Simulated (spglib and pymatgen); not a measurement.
# V3As in Pm-3n

```cif
data_As2V6
_chemical_formula_sum 'V6 As2'
_space_group_name_H-M_alt 'Pm-3n'
_space_group_IT_number 223
_space_group_name_Hall '-P 4n 2 3'
_cell_length_a 4.71086
_cell_length_b 4.71086
_cell_length_c 4.71086
_cell_angle_alpha 90.000
_cell_angle_beta 90.000
_cell_angle_gamma 90.000
loop_
_atom_site_label
_atom_site_type_symbol
_atom_site_symmetry_multiplicity
_atom_site_Wyckoff_symbol
_atom_site_fract_x
_atom_site_fract_y
_atom_site_fract_z
_atom_site_occupancy
V1 V 6 c 0.00000 0.50000 0.25000 1
As1 As 2 a 0.00000 0.00000 0.00000 1
```

Question: Decompose the zone-centre vibrations into irreducible representations and say which are IR or Raman active.

Answer: Point group m-3m, 8 atoms in the primitive cell, 24 modes. Γ = A2g + Eg + T1g + T2g + 3T1u + 2T2u. Acoustic: T1u. IR active: 2T1u. Raman active: Eg + T2g. Silent: A2g + T1g + 2T2u. (Labels as in phonopy's character tables, standard setting.)

Structure: Materials Project mp-292, relaxed with DFT. (spglib and pymatgen; tolerance 0.01 Å.)
